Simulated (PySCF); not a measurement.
Gas-phase reaction: 2 H₃SiGeH₃ + GeHCl₃ → 3 GeH₂ + 4 H + H₃SiSiCl₃

Method: PySCF energies plus ideal-gas RRHO corrections (1 bar). † marks an energy on the PBE0/def2-TZVP geometry and frequencies; other levels use their own. CCSD(T) freezes the core. Open shells (unrestricted): H (multiplicity 2); the rest are closed-shell singlets. B3LYP is the form with VWN-RPA correlation. Ge: all electrons, no relativistic terms. GeH₂, H₃SiSiCl₃: computed as isolated molecules; such fragments, hydroxides, amides, oligomers or adducts are transient or little studied in the gas. CCSD(T) isn't extrapolated to the basis-set limit. The harmonic model lacks anharmonicity and excited electronic states, which grow with temperature; levels with a mode under 35 cm⁻¹ are left out. Internal rotation in H₃SiGeH₃, H₃SiSiCl₃ is treated as a harmonic vibration of one conformer, which makes the entropy rough.

```csv
level,"ΔE electronic, kJ","ΔH°(298 K), kJ","ΔS°(298 K), J/K","ΔG°(1400 K), kJ"
B3LYP/def2-TZVP†,1375,1289,581,446
CCSD(T)/def2-SVP†,1386,1300,581,457
M06-2X/def2-TZVP†,1396,1309,581,466
PBE/def2-TZVP†,1370,1283,581,440
PBE0/def2-QZVP†,1400,1313,581,470
PBE0/def2-SVP†,1414,1328,581,485
PBE0/def2-TZVP,1401,1315,581,472
r2SCAN/def2-TZVP†,1441,1354,581,511
ωB97M-V/def2-TZVP†,1386,1300,581,457
```
ΔH° is lowest at PBE/def2-TZVP† and highest at r2SCAN/def2-TZVP†. No reference value is set beside these.
